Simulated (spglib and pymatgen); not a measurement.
Space group P-62m (No. 189); a = 8.6782 Å, b = 8.6782 Å, c = 4.0281 Å, α = 90.00°, β = 90.00°, γ = 120.00°

| atom | site | symmetry | x | y | z |
|---|---|---|---|---|---|
| Ho | 2d | -6.. | 0.3333 | 0.6667 | 0.5000 |
| Ho | 1a | -62m | 0.0000 | 0.0000 | 0.0000 |
| Ga | 3f | m2m | 0.0000 | 0.5203 | 0.0000 |
| Ga | 3g | m2m | 0.7290 | 0.7290 | 0.5000 |
| Ni | 6j | m.. | 0.1730 | 0.3729 | 0.0000 |
| Ni | 3g | m2m | 0.2925 | 0.2925 | 0.5000 |

The cell is strained by -3 % along [111]; perpendicular directions and fractional coordinates are kept.

Q: What space group results, and how do the sites split?

A: Monoclinic, point group m (order 2, from 12), Pearson symbol mS36. (No energy is implied.) Sites in one of the equivalent settings:

Space group Cm (No. 8); a = 8.465 Å, b = 15.031 Å, c = 4.007 Å, α = γ = 90.00°, β = 91.33°

| atom | site | symmetry | x | y | z |
|---|---|---|---|---|---|
| Ho | 4b | 1 | 0.5000 | 0.1667 | 0.5000 |
| Ho | 2a | m | 0.0000 | 0.0000 | 0.0000 |
| Ga | 2a | m | 0.5203 | 0.0000 | 0.0000 |
| Ga | 4b | 1 | 0.2398 | 0.2398 | 0.0000 |
| Ga | 2a | m | 0.7710 | 0.5000 | 0.5000 |
| Ga | 4b | 1 | 0.3645 | 0.3645 | 0.5000 |
| Ni | 4b | 1 | 0.4865 | 0.3135 | 0.0000 |
| Ni | 4b | 1 | 0.2271 | 0.4000 | 0.0000 |
| Ni | 4b | 1 | 0.2864 | 0.0865 | 0.0000 |
| Ni | 2a | m | 0.2075 | 0.5000 | 0.5000 |
| Ni | 4b | 1 | 0.1462 | 0.1462 | 0.5000 |

The structure is the DFT-relaxed one (GGA, GGA+U or r2SCAN) of Materials Project entry mp-1224460. Analysis: spglib and pymatgen, 0.01 Å.
